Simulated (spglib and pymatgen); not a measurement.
A powder of ZrBeB is hexagonal.

Simulated powder pattern, Mo Kα, λ = 0.71073 Å (kinematic, ideal powder, no thermal factors, no anomalous dispersion; the 18 strongest lines at most, above 1 %, up to 2θ = 45°):

```json
[
 {"2θ (°)": "11.67", "I/Imax (%)": "30"},
 {"2θ (°)": "13.81", "I/Imax (%)": "74"},
 {"2θ (°)": "18.12", "I/Imax (%)": "100"},
 {"2θ (°)": "23.46", "I/Imax (%)": "9.1"},
 {"2θ (°)": "24.04", "I/Imax (%)": "25"},
 {"2θ (°)": "26.80", "I/Imax (%)": "21"},
 {"2θ (°)": "27.32", "I/Imax (%)": "23"},
 {"2θ (°)": "27.82", "I/Imax (%)": "11"},
 {"2θ (°)": "30.26", "I/Imax (%)": "22"},
 {"2θ (°)": "33.84", "I/Imax (%)": "18"},
 {"2θ (°)": "36.71", "I/Imax (%)": "9.1"},
 {"2θ (°)": "37.09", "I/Imax (%)": "8.8"},
 {"2θ (°)": "38.27", "I/Imax (%)": "10"},
 {"2θ (°)": "39.01", "I/Imax (%)": "20"},
 {"2θ (°)": "42.28", "I/Imax (%)": "4.3"},
 {"2θ (°)": "43.34", "I/Imax (%)": "4.5"},
 {"2θ (°)": "44.01", "I/Imax (%)": "4.3"},
 {"2θ (°)": "44.36", "I/Imax (%)": "9.7"}
]
```

Problem. Assign Miller indices and find the cell.

Solution. Centring P, a = b = 3.413 Å, c = 3.496 Å, α = β = 90.00°, γ = 120.00°. Lines: 11.67° (0001), 13.81° (1 0 -1 0), 18.12° (1 0 -1 1), 23.46° (0002), 24.04° (1 1 -2 0), 26.80° (1 1 -2 1), 27.32° (1 0 -1 2), 27.82° (2 0 -2 0), 30.26° (2 0 -2 1), 33.84° (1 1 -2 2), 36.71° (2 0 -2 2), 37.09° (2 1 -3 0), 38.27° (1 0 -1 3), 39.01° (2 1 -3 1), 42.28° (3 0 -3 0), 43.34° (1 1 -2 3), 44.01° (3 0 -3 1), 44.36° (2 1 -3 2). The structure behind the pattern has space group P-6m2 (No. 187); the lines alone need not fix it.

Coordinates from mp-1215258 of the Materials Project (computed, not measured). Analysis: spglib and pymatgen, 0.01 Å.
